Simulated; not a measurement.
Job for the program: R-B3LYP/def2-TZVPP on C2H6O2 (SMILES OCCO), a point of a torsion scan.

Input for the program:
```yaml
crystal:
  periodic: [false, false, false]
  atoms:
    - {symbol: O, position_ang: [1.44915439, -0.31528591, 0.63930381]}
    - {symbol: C, position_ang: [0.59338868, 0.63742107, 0.05876396]}
    - {symbol: C, position_ang: [-0.75316032, 0.02825861, -0.36830637]}
    - {symbol: O, position_ang: [-1.75963310, 0.99458992, -0.52878207]}
    - {symbol: H, position_ang: [1.66438828, -0.98705740, -0.01703446]}
    - {symbol: H, position_ang: [0.41872144, 1.38187500, 0.84238989]}
    - {symbol: H, position_ang: [1.07178820, 1.14046382, -0.79162407]}
    - {symbol: H, position_ang: [-0.66339704, -0.47078455, -1.33663694]}
    - {symbol: H, position_ang: [-1.04558069, -0.71893289, 0.38523066]}
    - {symbol: H, position_ang: [-1.89405846, 1.44879969, 0.31058857]}
basis:
  gaussian:
    orbitals: def2-TZVPP
hamiltonian:
  xc: {name: B3LYP}
scf: {lower_state_search: off}
```

The log:

```
WARN dft: RAYON_NUM_THREADS=2 ignored (pool sized by the plan → 2); use --threads N
Functional definition: B3LYP
these checks for a lower state are left out or cut short: stability, starts, cluster_reference, orbital_swaps, neighbouring_geometries, increment
integrals: 0.09 GiB planned
1016 factors; their error is unknown
mean field: 0.97 GiB planned
mean field evaluation 1: about -6259.8550 eV, gradient 6.7e1 eV
mean field evaluation 2: about -6251.2775 eV, gradient 9.7e1 eV
mean field evaluation 4: about -6268.2745 eV, gradient 4.6e0 eV
mean field evaluation 8: about -6268.3084 eV, gradient 5.0e-2 eV
mean field evaluation 16: about -6268.3084 eV, gradient 3.5e-6 eV
mean field -6268.30840539 eV, -230.3560850862 hartree, gradient 3.5e-6 eV, S^2 0.000000; 0 other end points of the search recorded, 0 dependent functions left out
reference -6268.30865552 eV, -230.3560942781 hartree; 17, 17 occupied and 191, 191 virtual orbitals, 1016 factors
Total energy: -6268.30865552 eV, -230.3560942781 hartree
Checks for a lower state left out: stability, starts, cluster_reference, orbital_swaps, neighbouring_geometries, increment
```

Self-consistency was reached.

Cost: about 3 core-seconds (a rough figure).
